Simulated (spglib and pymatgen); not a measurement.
Simulated powder pattern, Cu Kα1, λ = 1.54056 Å (kinematic, ideal powder, no thermal factors, no anomalous dispersion; the 14 strongest lines at most, above 1 %, up to 2θ = 90°):

```csv
2θ (°),I/Imax (%)
15.92,39
22.64,57
32.19,28
34.24,100
43.11,68
44.63,82
46.14,29
49.23,14
62.61,21
64.98,20
67.35,13
73.33,20
80.11,28
83.30,14
```

**Question.** To which candidate does the pattern belong?
A. NaSe, P6₃/mmc (No. 194), a = b = 4.6485 Å, c = 10.7614 Å, α = β = 90.00°, γ = 120.00°
B. NaF, Fm-3m (No. 225), a = b = c = 4.5718 Å, α = β = γ = 90.00°
C. NaGa4, I4/mmm (No. 139), a = b = 4.1933 Å, c = 11.1272 Å, α = β = γ = 90.00°
D. GaAs, F-43m (No. 216), a = b = c = 5.7502 Å, α = β = γ = 90.00°

**Answer.** C, NaGa4, I4/mmm (No. 139), a = b = 4.1933 Å, c = 11.1272 Å, α = β = γ = 90.00°

Other candidates: GaAs, DFT-relaxed, Materials Project mp-2534; NaF, DFT-relaxed, Materials Project mp-682; NaSe, DFT-relaxed, Materials Project mp-15668.

Coordinates from mp-454 of the Materials Project (computed, not measured). By spglib and pymatgen, symprec 0.01 Å.
